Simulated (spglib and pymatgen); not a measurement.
# V$_{2}$O$_{3}$ structure problem

An unreduced description of a crystal follows.

```cif
data_O6V4
_chemical_formula_sum 'O6 V4'
_space_group_name_H-M_alt 'P 1'
_space_group_IT_number 1
_cell_length_a 5.46515
_cell_length_b 7.40384
_cell_length_c 9.02811
_cell_angle_alpha 33.754
_cell_angle_beta 69.236
_cell_angle_gamma 42.661
loop_
_space_group_symop_operation_xyz
  'x, y, z'
loop_
_atom_site_label
_atom_site_type_symbol
_atom_site_fract_x
_atom_site_fract_y
_atom_site_fract_z
_atom_site_occupancy
O1 O 0.68397 0.90828 0.62947 1
O2 O 0.32701 0.76496 0.64223 1
O3 O 0.31751 0.96258 0.94787 1
O4 O 0.01159 0.89580 0.32681 1
O5 O 0.99939 0.77744 0.94489 1
O6 O 0.69347 0.71066 0.32383 1
V1 V 0.39120 0.29659 0.83240 1
V2 V 0.61978 0.37665 0.43930 1
V3 V 0.39340 0.79219 0.83460 1
V4 V 0.61758 0.88105 0.43710 1
```

Q: Find the space group, the conventional cell and the occupied Wyckoff positions.

A: Monoclinic, point group 2/m, Pearson symbol mS20; the primitive cell holds 10 atoms. Sites, in one of the equivalent choices of origin:

Space group C2/c (No. 15); a = 8.740 Å, b = 4.930 Å, c = 5.524 Å, α = γ = 90.00°, β = 122.33°

| atom | site | symmetry | x | y | z |
|---|---|---|---|---|---|
| V | 8f | 1 | 0.0946 | 0.2511 | 0.0422 |
| O | 4e | 2 | 0.0000 | 0.0620 | 0.2500 |
| O | 8f | 1 | 0.3424 | 0.0923 | 0.2438 |

Structure: Materials Project mp-18937, relaxed with DFT. (spglib and pymatgen; tolerance 0.01 Å.)
